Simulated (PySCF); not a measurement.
Gas-phase reaction: B₂O + 2 Cl₂ → BOCl + BCl₃

Method: PySCF energies (xtb for GFN2) plus ideal-gas RRHO corrections (1 bar). Table values come from the NASA 1993 polynomials. After a fit of one offset per element over all species, the range-separated, M06-2X, PBE0/def2-QZVP and CCSD(T)/def2-TZVPP enthalpies, where run, lie to one side of the table for B₂O (+77 kJ/mol), BOCl (-56 kJ/mol): a fault of the table's entry, another state or a shared error of the levels is possible; this was not checked at source. S°(298 K) at PBE0/def2-TZVP differs from the NASA 1993 table for B₂O (+19 J/mol/K); whether the harmonic model or the table's entry is off was not settled. † marks an energy on the PBE0/def2-TZVP geometry and frequencies; other levels use their own. MP2 freezes the core. All species are closed-shell singlets. For this reaction the table lies outside the span of B3LYP, CCSD(T), M06-2X, MP2, PBE0, r2SCAN, ωB97M-V, ωB97X-V in their largest bases here; which side is off was not settled. MP2 isn't extrapolated to the basis-set limit; its ΔH°(298 K) is -1121.0 kJ in def2-SVP and -1036.0 kJ in def2-TZVPP. The harmonic model lacks anharmonicity and excited electronic states, which grow with temperature; levels with a mode under 35 cm⁻¹ are left out. Strong static correlation: B₂O. Soft modes under 120 cm⁻¹ make the harmonic entropy rough for B₂O. The table's entry may be an old estimate for B₂O, BOCl (not checked at source).

ΔH° and ΔS° at 298 K: table -815 kJ, -146 J/K; BLYP/def2-TZVP† -927 kJ, -166 J/K; GFN2-xTB -861 kJ, -140 J/K; MP2/def2-SVP† -1121 kJ, -166 J/K.

Question: With the heat capacities included, give log10 K at 500, 1000, 1800, 2000, 2500 K for each.

Answer: 
```
T (K)  table  BLYP/def2-TZVP†  GFN2-xTB  MP2/def2-SVP†
-----  -----  ---------------  --------  -------------
500     77.6             88.2      82.6          108.4
1000    35.1             39.7      37.8           49.8
1800    16.4             18.2      17.9           23.9
2000    14.1             15.6      15.5           20.6
2500     9.9             10.8      11.1           14.8
```
Ten kJ in ΔG° is worth 1.04 decades in K at 500 K and 0.21 at 2500 K. Holding ΔH° and ΔS° at their 298 K values would give 9.4 (table), 10.7 (BLYP/def2-TZVP†), 10.7 (GFN2-xTB) at 2500 K.
